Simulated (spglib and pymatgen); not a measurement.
Space group P2₁/c (No. 14); a = 7.3205 Å, b = 13.3040 Å, c = 5.8574 Å, α = 90.00°, β = 113.21°, γ = 90.00°

```csv
atom,site,symmetry,x,y,z
Ba,4e,1,0.0710,0.6398,0.0344
Ba,4e,1,0.5176,0.3891,0.2598
Ru,2a,-1,0.0000,0.0000,0.0000
Ru,4e,1,0.2474,0.1491,0.1259
O,4e,1,0.0712,0.8494,0.0303
O,4e,1,0.2176,0.4630,0.3759
O,4e,1,0.2194,0.0336,0.3391
O,4e,1,0.5367,0.1468,0.2677
O,4e,1,0.2419,0.2472,0.3793
```

Problem. Generate every atomic position in the conventional cell.

Solution. 34 atoms, in fractional coordinates:

```
atom       x       y       z
----  ------  ------  ------
Ba    0.0710  0.6398  0.0344
Ba    0.0710  0.8602  0.5344
Ba    0.9290  0.1398  0.4656
Ba    0.9290  0.3602  0.9656
Ba    0.4824  0.6109  0.7402
Ba    0.4824  0.8891  0.2402
Ba    0.5176  0.1109  0.7598
Ba    0.5176  0.3891  0.2598
Ru    0.0000  0.0000  0.0000
Ru    0.0000  0.5000  0.5000
Ru    0.2474  0.1491  0.1259
Ru    0.2474  0.3509  0.6259
Ru    0.7526  0.6491  0.3741
Ru    0.7526  0.8509  0.8741
O     0.0712  0.6506  0.5303
O     0.0712  0.8494  0.0303
O     0.9288  0.1506  0.9697
O     0.9288  0.3494  0.4697
O     0.2176  0.0370  0.8759
O     0.2176  0.4630  0.3759
O     0.7824  0.5370  0.6241
O     0.7824  0.9630  0.1241
O     0.2194  0.0336  0.3391
O     0.2194  0.4664  0.8391
O     0.7806  0.5336  0.1609
O     0.7806  0.9664  0.6609
O     0.4633  0.6468  0.2323
O     0.4633  0.8532  0.7323
O     0.5367  0.1468  0.2677
O     0.5367  0.3532  0.7677
O     0.2419  0.2472  0.3793
O     0.2419  0.2528  0.8793
O     0.7581  0.7472  0.1207
O     0.7581  0.7528  0.6207
```

The structure is the DFT-relaxed one (GGA, GGA+U or r2SCAN) of Materials Project entry mp-1200068. By spglib and pymatgen, symprec 0.01 Å.
